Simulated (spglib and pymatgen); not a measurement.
# Er2TiO5: a form to analyse

The cell below is in an arbitrary setting: basis, origin, orientation and order of atoms are not standard.

```cif
data_Er8O20Ti4
_chemical_formula_sum 'Er8 O20 Ti4'
_space_group_name_H-M_alt 'P 1'
_space_group_IT_number 1
_cell_length_a 11.75051
_cell_length_b 11.17245
_cell_length_c 15.15504
_cell_angle_alpha 42.506
_cell_angle_beta 134.503
_cell_angle_gamma 161.953
loop_
_space_group_symop_operation_xyz
  'x, y, z'
loop_
_atom_site_label
_atom_site_type_symbol
_atom_site_fract_x
_atom_site_fract_y
_atom_site_fract_z
_atom_site_occupancy
Er1 Er 0.38457 0.62543 0.69552 1
Er2 Er 0.38457 0.97503 0.67792 1
Er3 Er 0.88457 0.44003 0.93192 1
Er4 Er 0.38457 0.17643 0.19552 1
Er5 Er 0.38457 0.86203 0.17792 1
Er6 Er 0.88457 0.88903 0.43192 1
Er7 Er 0.88457 0.09043 0.94952 1
Er8 Er 0.88457 0.20343 0.44952 1
O1 O 0.88457 0.18353 0.30772 1
O2 O 0.38457 0.67153 0.81972 1
O3 O 0.38457 0.43843 0.31172 1
O4 O 0.38457 0.80653 0.06042 1
O5 O 0.38457 0.26553 0.56042 1
O6 O 0.88457 0.39393 0.80772 1
O7 O 0.38457 0.46193 0.08932 1
O8 O 0.88457 0.51313 0.03812 1
O9 O 0.88457 0.25893 0.56702 1
O10 O 0.38457 0.13103 0.81172 1
O11 O 0.38457 0.93043 0.55102 1
O12 O 0.88457 0.90503 0.57642 1
O13 O 0.88457 0.79993 0.06702 1
O14 O 0.88457 0.62703 0.31572 1
O15 O 0.38457 0.55233 0.58932 1
O16 O 0.88457 0.93443 0.81572 1
O17 O 0.88457 0.13503 0.07642 1
O18 O 0.38457 0.16043 0.05102 1
O19 O 0.38457 0.88193 0.31972 1
O20 O 0.88457 0.60353 0.53812 1
Ti1 Ti 0.88457 0.72903 0.98512 1
Ti2 Ti 0.88457 0.49363 0.48512 1
Ti3 Ti 0.38457 0.33643 0.64232 1
Ti4 Ti 0.38457 0.57183 0.14232 1
```

Task: Reduce this cell to its standard setting and name the space group.

Result: Orthorhombic, point group mmm, Pearson symbol oP32; the primitive cell holds 32 atoms. Sites, in one of the equivalent choices of origin:

Space group Pnma (No. 62); a = 10.2397 Å, b = 3.6402 Å, c = 11.1724 Å, α = 90.00°, β = 90.00°, γ = 90.00°

| atom | site | symmetry | x | y | z |
|---|---|---|---|---|---|
| Er | 4c | .m. | 0.1182 | 0.2500 | 0.7245 |
| Er | 4c | .m. | 0.1358 | 0.2500 | 0.0565 |
| Ti | 4c | .m. | 0.1714 | 0.2500 | 0.3823 |
| O | 4c | .m. | 0.0060 | 0.7500 | 0.1052 |
| O | 4c | .m. | 0.0020 | 0.2500 | 0.3463 |
| O | 4c | .m. | 0.2244 | 0.2500 | 0.5452 |
| O | 4c | .m. | 0.2533 | 0.2500 | 0.2295 |
| O | 4c | .m. | 0.2373 | 0.7500 | 0.3850 |

Coordinates from mp-774567 of the Materials Project (computed, not measured). Analysis: spglib and pymatgen, 0.01 Å.
